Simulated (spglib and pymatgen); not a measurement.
## DySiPt: one structure

The cell below is in an arbitrary setting: basis, origin, orientation and order of atoms are not standard.

```xyz
12
Lattice="0.0000 -4.2797 7.4226 6.9943 4.2797 0.0000 6.9943 4.2797 7.4226" Properties=species:S:1:pos:R:3 pbc="T T T"
Dy    11.4241     6.6537     7.7764
Dy     7.9269     2.3740     8.4916
Dy     7.9774     4.5139     4.0651
Dy     4.4802     0.2342     4.7803
Pt     5.8564     2.3740     3.1956
Pt    10.0479     4.5139     9.3612
Pt     6.5507     0.2342     6.9068
Pt     9.3536     2.3740    13.0724
Si     6.6463     2.3740     5.6316
Si     5.7608     0.2342     9.3428
Si    10.1435     2.3740    10.6364
Si     9.2580     4.5139     6.9252
```

Problem. Reduce this cell to its standard setting and name the space group.

Solution. Orthorhombic, point group mmm, Pearson symbol oP12; the primitive cell holds 12 atoms. Sites, in one of the equivalent choices of origin:

Space group Pnma (No. 62); a = 6.994 Å, b = 4.280 Å, c = 7.423 Å, α = β = γ = 90.00°

```json
[
 {"atom": "Dy", "site": "4c", "symmetry": ".m.", "x": "0.4964", "y": "0.2500", "z": "0.2018"},
 {"atom": "Si", "site": "4c", "symmetry": ".m.", "x": "0.1867", "y": "0.7500", "z": "0.0871"},
 {"atom": "Pt", "site": "4c", "symmetry": ".m.", "x": "0.2004", "y": "0.2500", "z": "0.9153"}
]
```

Coordinates from mp-20571 of the Materials Project (computed, not measured). By spglib and pymatgen, symprec 0.01 Å.
